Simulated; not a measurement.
Breaking a bond: CH3F, SMILES CF. The C1–H5 bond (C1 also carries F, H, H; H5 carries nothing else) is stretched with both fragments frozen at the PBE0/def2-TZVP optimised geometry.

- RKS-PBE = restricted PBE/cc-pVTZ run with an electronic-structure code
- UKS-PBE = unnamed code with unrestricted PBE/cc-pVTZ
- MRCISD+Q = FIC MRCISD+Q on CASSCF(2,2)/cc-pVTZ, frozen core

Energies relative to the lowest point of each curve near equilibrium, in kcal/mol; the last columns give the difference from MRCISD+Q:

| R / Å | RKS-PBE | UKS-PBE | MRCISD+Q | RKS-PBE − MRCISD+Q | UKS-PBE − MRCISD+Q |
|---|---|---|---|---|---|
| 0.87 | 30.8 | 30.8 | 29.3 | 1.5 | 1.5 |
| 0.93 | 14.7 | 14.7 | 13.5 | 1.2 | 1.2 |
| 0.98 | 6.6 | 6.6 | 5.7 | 0.9 | 0.9 |
| 1.04 | 1.4 | 1.4 | 1.0 | 0.4 | 0.4 |
| 1.05 | 1.0 | 1.0 | 0.6 | 0.3 | 0.3 |
| 1.09 | 0.0 | 0.0 | 0.0 | 0.0 | 0.0 |
| 1.14 | 0.5 | 0.5 | 0.9 | -0.4 | -0.4 |
| 1.17 | 1.4 | 1.4 | 2.1 | -0.7 | -0.7 |
| 1.19 | 2.3 | 2.3 | 3.2 | -0.9 | -0.9 |
| 1.27 | 7.4 | 7.4 | 9.0 | -1.6 | -1.6 |
| 1.36 | 15.0 | 15.0 | 17.3 | -2.3 | -2.3 |
| 1.48 | 26.5 | 26.5 | 29.7 | -3.2 | -3.2 |
| 1.66 | 44.3 | 44.3 | 48.4 | -4.1 | -4.1 |
| 1.79 | 56.4 | 56.4 | 60.7 | -4.3 | -4.3 |
| 1.96 | 70.7 | 70.7 | 74.5 | -3.8 | -3.8 |
| 2.17 | 85.9 | 85.9 | 87.9 | -2.0 | -2.0 |
| 2.39 | 99.0 | 96.7 | 97.7 | 1.3 | -1.0 |
| 2.69 | 112.7 | 103.5 | 105.5 | 7.2 | -1.9 |
| 3.01 | 123.2 | 106.4 | 109.4 | 13.8 | -3.0 |
| 3.26 | 129.1 | 107.3 | 110.8 | 18.3 | -3.5 |
| 3.84 | 137.8 | 108.1 | 111.9 | 25.9 | -3.8 |

RKS-PBE is furthest from MRCISD+Q at 3.84 (25.9 kcal/mol, above); its mean absolute difference over the points is 4.5 kcal/mol.

UKS-PBE is furthest from MRCISD+Q at 1.79 (-4.3 kcal/mol, below); its mean absolute difference over the points is 1.9 kcal/mol.

The restricted form behind RKS-PBE keeps the bonding electrons paired and can't separate into open-shell fragments. The unrestricted determinant behind UKS-PBE is spin-contaminated at 2.39 to 3.84 Å (<S²> up to 1.0, against 0.00 for a pure singlet).
